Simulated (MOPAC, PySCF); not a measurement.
C3H4O2, SMILES `O=C=CCO` (C–C–C–O torsion -114°, C–C–O–H torsion 55°), neutral singlet in the gas phase. 

Cartesian coordinates (Å):
```xyz
9

O      1.4856    -1.5091    -1.7758
C      1.1236    -0.9413    -0.8306
C      0.6925    -0.3094     0.2339
C     -0.7515     0.0901     0.3978
O     -0.9419     1.4999     0.3974
H      1.4197    -0.0494     0.9915
H     -1.3598    -0.3924    -0.3746
H     -1.1207    -0.2447     1.3673
H     -0.5476     1.8563    -0.4070
```
Charge 0, spin multiplicity 1.

All levels are single points at this geometry (B3LYP-D3(BJ)/def2-TZVP); Pople sets use spherical d functions. Orbital energies aren't observables, and empty levels follow the basis.

```tsv
level	HOMO (eV)	LUMO (eV)	gap (eV)	dipole (D)	vertical IE, Delta-SCF (eV)
B3LYP-D3(BJ)/def2-TZVP in PySCF	-6.88	-1.42	5.46	0.31	9.40
B3LYP/3-21G in PySCF	-6.35	-1.00	5.35	0.48	–
B3LYP/6-31G* in PySCF	-6.51	-1.06	5.45	0.38	9.16
HF/6-31G* in PySCF	-9.81	3.52	13.34	0.41	8.40
AM1 in MOPAC	-9.63	0.18	9.81	0.81	–
PM3 in MOPAC	-9.54	0.14	9.67	0.87	–
```
